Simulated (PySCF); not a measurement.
Gas-phase reaction: 3 GeH4 + C3H8 ⇌ 3 CH3GeH3 + H2

Computed with PySCF and rigid-rotor harmonic-oscillator thermochemistry at 1 bar. † marks an energy on the PBE0/def2-TZVP geometry and frequencies. CCSD(T) freezes the core. All species are closed-shell singlets. Ge: all electrons, no relativistic terms. CCSD(T) isn't extrapolated to the basis-set limit.

LDA/def2-TZVP† gives ΔH°(298 K) = -16 kJ.

Task: What do PBE/def2-TZVP†, BLYP/def2-TZVP†, CCSD(T)/def2-SVP† give?

Result: PBE/def2-TZVP†: -26 kJ; BLYP/def2-TZVP†: -22 kJ; CCSD(T)/def2-SVP†: 9 kJ. For scale, ΔH°(298 K) is -16 kJ at this level, -27 kJ at ωB97M-V/def2-TZVP†, and runs from -47 to 90 kJ over the 20 levels computed.
